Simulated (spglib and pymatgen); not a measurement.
BaEu2Mn2O7 in Cmcm

Space group Cmcm (No. 63); a = 20.0800 Å, b = 5.6573 Å, c = 5.5983 Å, α = 90.00°, β = 90.00°, γ = 90.00°

| atom | site | symmetry | x | y | z |
|---|---|---|---|---|---|
| Ba | 4c | m2m | 0.0000 | 0.7476 | 0.2500 |
| Eu | 8g | ..m | 0.3173 | 0.2348 | 0.2500 |
| Mn | 8g | ..m | 0.0997 | 0.2486 | 0.2500 |
| O | 8e | 2.. | 0.3990 | 0.0000 | 0.0000 |
| O | 8g | ..m | 0.2014 | 0.2849 | 0.2500 |
| O | 8e | 2.. | 0.1109 | 0.0000 | 0.0000 |
| O | 4c | m2m | 0.0000 | 0.2324 | 0.2500 |

### Question
How many optical modes are there at Γ, of which symmetry, and which show in IR and Raman spectra?

### Answer
Point group mmm, 24 atoms in the primitive cell, 72 modes. Γ = 10Ag + 12B1g + 7B2g + 7B3g + 5Au + 9B1u + 12B2u + 10B3u. Acoustic: B1u + B2u + B3u. IR active: 8B1u + 11B2u + 9B3u. Raman active: 10Ag + 12B1g + 7B2g + 7B3g. Silent: 5Au. (Labels as in phonopy's character tables, standard setting.)

Coordinates from mp-579071 of the Materials Project (computed, not measured). By spglib and pymatgen, symprec 0.01 Å.
